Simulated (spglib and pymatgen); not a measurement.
## La₃S₃N: one structure

This cell was written in a non-standard basis with a shifted origin.

```
La3S3N
1.0
  -12.24029     4.17129     0.00000
    0.00000    -4.17129     0.00000
    0.00000    -4.17129    13.25564
La N S
12 4 12
Direct
  0.79829   0.38220   0.66289
  0.03556   0.90219   0.88017
  0.73055   0.12010   0.35725
  0.23055   0.81446   0.16289
  0.16931   0.28044   0.63567
  0.53556   0.64239   0.63997
  0.49328   0.60011   0.13997
  0.85953   0.97066   0.13567
  0.66931   0.53164   0.88447
  0.99328   0.85991   0.38017
  0.35953   0.22186   0.38447
  0.29829   0.68784   0.85725
  0.81935   0.75804   0.30811
  0.31935   0.35412   0.21203
  0.70949   0.74426   0.71203
  0.20949   0.14818   0.80811
  0.40895   0.14727   0.00848
  0.53015   0.97194   0.80501
  0.11989   0.35503   0.01166
  0.99869   0.53036   0.21513
  0.83609   0.17992   0.90297
  0.49869   0.94048   0.30501
  0.19275   0.53658   0.40297
  0.90895   0.14409   0.51166
  0.69275   0.32238   0.11717
  0.61989   0.35821   0.50848
  0.03015   0.56182   0.71513
  0.33609   0.96572   0.61717
```

**Question.** Determine the space group and list the independent atoms.

**Answer.** Orthorhombic, point group mmm, Pearson symbol oP28; the primitive cell holds 28 atoms. Sites, in one of the equivalent choices of origin:

Space group Pnma (No. 62); a = 12.240 Å, b = 4.171 Å, c = 13.256 Å, α = β = γ = 90.00°

```tsv
atom	site	symmetry	x	y	z
La	4c	.m.	0.0951	0.2500	0.6256
La	4c	.m.	0.2289	0.2500	0.8701
La	4c	.m.	0.0339	0.2500	0.1528
S	4c	.m.	0.2657	0.2500	0.2051
S	4c	.m.	0.0717	0.2500	0.3929
S	4c	.m.	0.1445	0.7500	0.0016
N	4c	.m.	0.0549	0.2500	0.7980
```

Structure: Materials Project mp-555129, relaxed with DFT. (spglib and pymatgen; tolerance 0.01 Å.)
